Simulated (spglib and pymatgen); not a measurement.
```yaml
crystal:
  lattice:
    - [4.32812, 0.00000, 0.00000]
    - [-2.16406, 3.74826, 0.00000]
    - [0.00000, 0.00000, 18.07514]
  atoms:
    - { symbol: La, position: [0.00000, 0.00000, 0.60723] }
    - { symbol: La, position: [0.00000, 0.00000, 0.39277] }
    - { symbol: La, position: [0.00000, 0.00000, 0.10723] }
    - { symbol: La, position: [0.00000, 0.00000, 0.89277] }
    - { symbol: Os, position: [0.66667, 0.33333, 0.00520] }
    - { symbol: Os, position: [0.33333, 0.66667, 0.99480] }
    - { symbol: Os, position: [0.33333, 0.66667, 0.50520] }
    - { symbol: Os, position: [0.66667, 0.33333, 0.49480] }
    - { symbol: I, position: [0.66667, 0.33333, 0.75000] }
    - { symbol: I, position: [0.33333, 0.66667, 0.25000] }
```

**Question.** Compute the reciprocal basis b1, b2, b3 (a_i·b_j = 2π δ_ij).

**Answer.** rows in 1/Å:
```
1.4517  0.8381  0.0000
0.0000  1.6763  0.0000
0.0000  0.0000  0.3476
```

Zone volume 0.8459 Å⁻³.

**Question.** Reduce the Γ-centred 6×6×2 Monkhorst–Pack mesh by symmetry and time reversal: how many points are left?

**Answer.** 14 of 72.

Structure: Materials Project mp-1205536, relaxed with DFT. By spglib and pymatgen, symprec 0.01 Å.
